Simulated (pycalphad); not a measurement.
Computed with pycalphad from the COST 507 light-alloy database (1999), at 1 atm. No gas phase is included, though pure Mg and Zn would boil below 1450 K. The database dates from 1999; later assessments differ in places, in temperatures and in the compounds included. Kinetics are ignored, which matters at the lower temperatures.

Task: How does the equilibrium phase assembly of Mg-22.28Cu-20.52Zn (wt.%) change on cooling from 1450 K to 370 K?

Result: 
```tsv
T (K)	phases above	phases below
720.6	LIQUID	HCP_A3 + LIQUID
719.9	HCP_A3 + LIQUID	HCP_A3 + LAVES_C15 + LIQUID
713.5	HCP_A3 + LAVES_C15 + LIQUID	CUMG2 + HCP_A3 + LAVES_C15
```
Changes were sought between steps of 40 K, so a narrower field can be missed.

Database names, with the compositions (at.%) that they take in these runs: LAVES_C15: Zn 32-36 Mg 33 Cu 30-34; CUMG2: Mg 67 Cu 33. HCP_A3 is hcp.
